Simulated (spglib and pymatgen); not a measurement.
Simulated powder pattern, Co Kα, λ = 1.79026 Å (kinematic, ideal powder, no thermal factors, no anomalous dispersion; the 14 strongest lines at most, above 1 %, up to 2θ = 90°):

| 2θ (°) | I/Imax (%) |
|---|---|
| 17.52 | 73 |
| 23.87 | 30 |
| 27.91 | 100 |
| 28.41 | 77 |
| 29.96 | 47 |
| 30.06 | 67 |
| 32.81 | 33 |
| 34.59 | 40 |
| 35.35 | 88 |
| 35.41 | 40 |
| 36.93 | 35 |
| 37.30 | 47 |
| 38.29 | 28 |
| 42.87 | 39 |

**Question.** Which structure gives this pattern?
A) Rb3SbS4, Pnma (No. 62), a = 9.6199 Å, b = 11.1960 Å, c = 9.9153 Å, α = β = γ = 90.00°
B) RbTlS2, C2/c (No. 15), a = 11.3776 Å, b = 11.3785 Å, c = 15.8448 Å, α = γ = 90.00°, β = 100.48°
C) Rb3SbF6, Fm-3m (No. 225), a = b = c = 9.5733 Å, α = β = γ = 90.00°
D) Sb2Pb2S5, Pnma (No. 62), a = 20.4587 Å, b = 4.0070 Å, c = 11.3782 Å, α = β = γ = 90.00°

**Answer.** A, Rb3SbS4, Pnma (No. 62), a = 9.6199 Å, b = 11.1960 Å, c = 9.9153 Å, α = β = γ = 90.00°

Other candidates: RbTlS2, DFT-relaxed, Materials Project mp-1209171; Rb3SbF6, DFT-relaxed, Materials Project mp-1113923; Sb2Pb2S5, DFT-relaxed, Materials Project mp-504814.

Structure: Materials Project mp-17154, relaxed with DFT. Worked out with spglib and pymatgen to 0.01 Å.
